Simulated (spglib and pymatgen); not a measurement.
Space group I4mm (No. 107); a = b = 12.125 Å, c = 8.049 Å, α = β = γ = 90.00°

| atom | site | symmetry | x | y | z |
|---|---|---|---|---|---|
| Hf | 2a | 4mm | 0.0000 | 0.0000 | 0.4806 |
| Hf | 2a | 4mm | 0.0000 | 0.0000 | 0.9462 |
| Hf | 8c | ..m | 0.2007 | 0.2007 | 0.3644 |
| Hf | 8d | .m. | 0.2192 | 0.5000 | 0.3760 |
| Ga | 8d | .m. | 0.0000 | 0.1620 | 0.2009 |
| Ga | 8d | .m. | 0.0000 | 0.3837 | 0.3513 |
| Ga | 8c | ..m | 0.3687 | 0.3687 | 0.2079 |
| Ga | 16e | 1 | 0.1484 | 0.3598 | 0.1129 |
| Co | 8c | ..m | 0.1626 | 0.1626 | 0.0184 |
| Co | 4b | 2mm. | 0.0000 | 0.5000 | 0.1018 |
| Co | 8d | .m. | 0.0000 | 0.2161 | 0.5125 |

**Question.** Do the factor-group analysis of the Γ-point phonons.

**Answer.** Point group 4mm, 40 atoms in the primitive cell, 120 modes. Γ = 20A1 + 10A2 + 15B1 + 13B2 + 31E. Acoustic: A1 + E. IR active: 19A1 + 30E. Raman active: 19A1 + 15B1 + 13B2 + 30E. Silent: 10A2. (Labels as in phonopy's character tables, standard setting.)

Coordinates from mp-21660 of the Materials Project (computed, not measured). Worked out with spglib and pymatgen to 0.01 Å.
